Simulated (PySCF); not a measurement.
Gas-phase reaction: GeCl2 + 2 Ge2H6 = 2 GeH3Cl + 3 GeH2

Energies from PySCF, thermal terms from the rigid-rotor harmonic-oscillator model, ideal gas at 1 bar. † marks an energy on the PBE0/def2-TZVP geometry and frequencies; other levels use their own. CCSD(T) freezes the core. 6-31G* has spherical d functions here. All species are closed-shell singlets. Ge: all electrons, no relativistic terms. GeH2: computed as isolated molecules; such fragments, hydroxides, amides, oligomers or adducts are transient or little studied in the gas. CCSD(T) isn't extrapolated to the basis-set limit.

```json
[
 {"level": "BLYP/def2-TZVP†", "ΔH°(298 K), kJ": "?"},
 {"level": "CCSD(T)/def2-SVP†", "ΔH°(298 K), kJ": "?"},
 {"level": "HF/6-31G*", "ΔH°(298 K), kJ": "?"},
 {"level": "HF/def2-TZVP†", "ΔH°(298 K), kJ": "411"},
 {"level": "M06-2X/def2-TZVP†", "ΔH°(298 K), kJ": "?"},
 {"level": "PBE/def2-SVP", "ΔH°(298 K), kJ": "523"},
 {"level": "PBE/def2-TZVP†", "ΔH°(298 K), kJ": "516"},
 {"level": "r2SCAN/def2-TZVP†", "ΔH°(298 K), kJ": "545"},
 {"level": "LDA/def2-TZVP†", "ΔH°(298 K), kJ": "606"},
 {"level": "ωB97M-V/def2-TZVP†", "ΔH°(298 K), kJ": "485"}
]
```

Task: What belongs in the gaps?

Result: 
- BLYP/def2-TZVP†, ΔH°(298 K), kJ: 448
- CCSD(T)/def2-SVP†, ΔH°(298 K), kJ: 473
- HF/6-31G*, ΔH°(298 K), kJ: 412
- M06-2X/def2-TZVP†, ΔH°(298 K), kJ: 469
